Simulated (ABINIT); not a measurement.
Input and output of a self-consistent single point for K₃InP₂ (Ibam, 12 atoms in the cell) (ABINIT).

Method: PBEsol, PAW (JTH v2.0 PBE PAW, files made for PBE) (plane waves; ABINIT).

```yaml
crystal:
  lattice:
    - [-3.79008, 7.16960, 3.35704]
    - [3.79008, -7.16960, 3.35704]
    - [3.79008, 7.16960, -3.35704]
  atoms:
    - { symbol: K, position: [0.81589, 0.79984, 0.61573] }
    - { symbol: K, position: [0.18411, 0.20016, 0.38427] }
    - { symbol: K, position: [0.68411, 0.29984, 0.98395] }
    - { symbol: K, position: [0.31589, 0.70016, 0.01605] }
    - { symbol: K, position: [0.25000, 0.75000, 0.50000] }
    - { symbol: K, position: [0.75000, 0.25000, 0.50000] }
    - { symbol: In, position: [0.75000, 0.75000, 0.00000] }
    - { symbol: In, position: [0.25000, 0.25000, 0.00000] }
    - { symbol: P, position: [0.40317, 0.31059, 0.71376] }
    - { symbol: P, position: [0.59683, 0.68941, 0.28624] }
    - { symbol: P, position: [0.09683, 0.81059, 0.90742] }
    - { symbol: P, position: [0.90317, 0.18941, 0.09258] }
```

Reference input (self-consistent single point, DFT, PBEsol, plane waves, PAW (JTH v2.0 PBE PAW, files made for PBE)): pseudos = [K.GGA_PBE-JTH.xml, In.GGA_PBE-JTH.xml, P.GGA_PBE-JTH.xml]; ecut = 42 Ry; pawecutdg = 84 Ry; pawxcdev = 0; ixc = -116133; occopt = 1; ngkpt = 3 3 3; nshiftk = 1; shiftk = 0 0 0; potentials = JTH v2.0 PBE PAW; nband = 54; kptopt = 1. This run's input differs from it in these lines:

```diff
@@ -26,4 +26,4 @@
       Angstrom
-ecut 42 Ry
-pawecutdg 84 Ry
+ecut 26 Ry
+pawecutdg 52 Ry
 pawxcdev 0
```

Output (repeated stretches shortened):

```
--- !BeginCycle
solver: {iscf: 17, nstep: 100, nline: 4, wfoptalg: 10, }
tolerances: {tolvrs: 1.00E-10, }
...

     iter   Etot(hartree)      deltaE(h)  residm     nres2
 ETOT  1  -312.49803665737    -3.125E+02 1.531E-01 6.531E+01
 ETOT  2  -313.78062996102    -1.283E+00 1.453E-02 3.539E+01
 ETOT  3  -313.71219583256     6.843E-02 5.661E-03 1.169E+01
 ETOT  4  -313.68559541527     2.660E-02 3.053E-03 1.227E+00
 ETOT  5  -313.67993957285     5.656E-03 2.986E-03 1.339E-01
   [... 23 lines left out ...]
 ETOT 29  -313.68005995425     2.666E-11 1.721E-06 1.284E-08
 ETOT 30  -313.68005995428    -3.388E-11 7.883E-07 4.364E-10
 ETOT 31  -313.68005995430    -1.285E-11 1.275E-06 5.843E-10
 ETOT 32  -313.68005995430    -4.150E-12 5.765E-07 9.115E-11
 At SCF step   32       nres2   =  9.11E-11 < tolvrs=  1.00E-10 =>converged.

 Cartesian components of stress tensor (hartree/bohr^3)
  sigma(1 1)=  1.08244492E-05  sigma(3 2)=  0.00000000E+00
  sigma(2 2)=  1.14274877E-05  sigma(3 1)=  0.00000000E+00
  sigma(3 3)=  2.68278455E-06  sigma(2 1)=  0.00000000E+00

 ----iterations are completed or convergence reached----

 reduced coordinates (array xred) for   12 atoms
       0.815890000007      0.799840000013      0.615730000010
       0.184110000003      0.200159999997      0.384269999990
       0.684110000003      0.299840000013      0.983950000006
       0.315890000007      0.700159999997      0.016049999994
       0.250000000005      0.750000000005      0.500000000000
       0.750000000005      0.250000000005      0.500000000000
   [... lines left out ...]
 Fermi (or HOMO) energy (hartree) =   0.12548   Average Vxc (hartree)=  -0.30199
 Fermi (or HOMO) energy (eV) =   3.41436   Average Vxc (eV)=  -8.21762
   [... lines left out ...]
local_psp           : -3.24700824059721E+02
total_energy        : -3.13680067610807E+02
total_energy_eV     : -8.53566872898843E+03
...

-Cartesian components of stress tensor (GPa)         [Pressure= -2.4453E-01 GPa]
- sigma(1 1)=  3.18466238E-01  sigma(3 2)=  0.00000000E+00
- sigma(2 2)=  3.36208239E-01  sigma(3 1)=  0.00000000E+00
- sigma(3 3)=  7.89302333E-02  sigma(2 1)=  0.00000000E+00

 Calculation completed.
```

The run converged in 32 iterations. Against the reference run the free energy rises by 33.0 meV/atom, the pressure goes from 0.52 to -0.24 GPa, the largest force hardly changes (0.188 to 0.192 eV/Å) and the gap on the mesh moves little (0.877 to 0.878 eV).

The starting cell comes from a database of computed structures (which also holds hypothetical and non-ambient phases and stackings), without a prior relaxation at this level. Its lattice was rescaled by a random factor within 2.5 % of one. The potentials were made for another functional than the one used. At the lowered cutoff the pressure carries the error of an incomplete plane-wave basis.

Cost on one core of a shared machine: roughly 9 min.
